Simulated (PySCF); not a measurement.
Gas-phase reaction: Ti(OH)4 + 2 HO2 = TiO2 + 6 OH

Method: PySCF energies (xtb for GFN2) plus ideal-gas RRHO corrections (1 bar). † marks an energy on the PBE0/def2-TZVP geometry and frequencies; other levels use their own. 6-31G* has spherical d functions here. Open shells (unrestricted): HO2 (multiplicity 2), OH (multiplicity 2, electronic degeneracy 4); the rest are closed-shell singlets. GFN2 has no spin-polarisation term. Spin-orbit splitting is ignored; it lowers the true energy and changes the entropy of OH. B3LYP is the form with VWN-RPA correlation. Ti(OH)4: computed as isolated molecules; such fragments, hydroxides, amides, oligomers or adducts are transient or little studied in the gas. The harmonic model lacks anharmonicity and excited electronic states, which grow with temperature; levels with a mode under 35 cm⁻¹ are left out.

ΔH° and ΔS° at 298 K: B3LYP/6-31G* 1222 kJ, 543 J/K; B3LYP/def2-TZVP† 1171 kJ, 538 J/K; BLYP/def2-TZVP† 1197 kJ, 538 J/K; GFN2-xTB 1958 kJ, 512 J/K.

Task: With the heat capacities included, give log10 K (1 bar) at 500, 1000, 1200, 1800, 2000 K from B3LYP/6-31G*, B3LYP/def2-TZVP†, BLYP/def2-TZVP†, GFN2-xTB.

Result: 
```json
[
 {"T (K)": "500", "B3LYP/6-31G*": "-99.2", "B3LYP/def2-TZVP†": "-94.2", "BLYP/def2-TZVP†": "-96.9", "GFN2-xTB": "-177.8"},
 {"T (K)": "1000", "B3LYP/6-31G*": "-35.6", "B3LYP/def2-TZVP†": "-33.2", "BLYP/def2-TZVP†": "-34.6", "GFN2-xTB": "-75.8"},
 {"T (K)": "1200", "B3LYP/6-31G*": "-25.1", "B3LYP/def2-TZVP†": "-23.2", "BLYP/def2-TZVP†": "-24.3", "GFN2-xTB": "-58.9"},
 {"T (K)": "1800", "B3LYP/6-31G*": "-7.7", "B3LYP/def2-TZVP†": "-6.6", "BLYP/def2-TZVP†": "-7.3", "GFN2-xTB": "-31.0"},
 {"T (K)": "2000", "B3LYP/6-31G*": "-4.3", "B3LYP/def2-TZVP†": "-3.3", "BLYP/def2-TZVP†": "-4.0", "GFN2-xTB": "-25.4"}
]
```
